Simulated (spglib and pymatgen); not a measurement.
Tl3GaF6: one structure

```cif
data_F24Ga4Tl12
_chemical_formula_sum 'Tl12 Ga4 F24'
_space_group_name_H-M_alt 'Fm-3m'
_space_group_IT_number 225
_space_group_name_Hall '-F 4 2 3'
_cell_length_a 8.97949
_cell_length_b 8.97949
_cell_length_c 8.97949
_cell_angle_alpha 90.000
_cell_angle_beta 90.000
_cell_angle_gamma 90.000
loop_
_atom_site_label
_atom_site_type_symbol
_atom_site_symmetry_multiplicity
_atom_site_Wyckoff_symbol
_atom_site_fract_x
_atom_site_fract_y
_atom_site_fract_z
_atom_site_occupancy
Tl1 Tl 8 c 0.25000 0.25000 0.25000 1
Tl2 Tl 4 b 0.50000 0.50000 0.50000 1
Ga1 Ga 4 a 0.00000 0.00000 0.00000 1
F1 F 24 e 0.00000 0.00000 0.21150 1
```

Question: List the strongest reflections for Fe Kα radiation (λ = 1.93735 Å).

Answer: Simulated powder pattern, Fe Kα, λ = 1.93735 Å (kinematic, ideal powder, no thermal factors, no anomalous dispersion; the 30 strongest lines at most, above 1 %, up to 2θ = 90°):

```csv
2θ (°),I/Imax (%),hkl
21.54,4.7,(111)
24.92,1.7,(200)
35.53,100,(220)
41.93,5.7,(311)
43.89,5.0,(222)
51.13,27,(400)
56.10,4.0,(331)
57.69,1.4,(420)
63.81,39,(422)
68.19,1.6,(333)+(511)
75.21,18,(440)
79.32,1.5,(531)
86.04,21,(620)
```

Coordinates from mp-1205554 of the Materials Project (computed, not measured). Worked out with spglib and pymatgen to 0.01 Å.
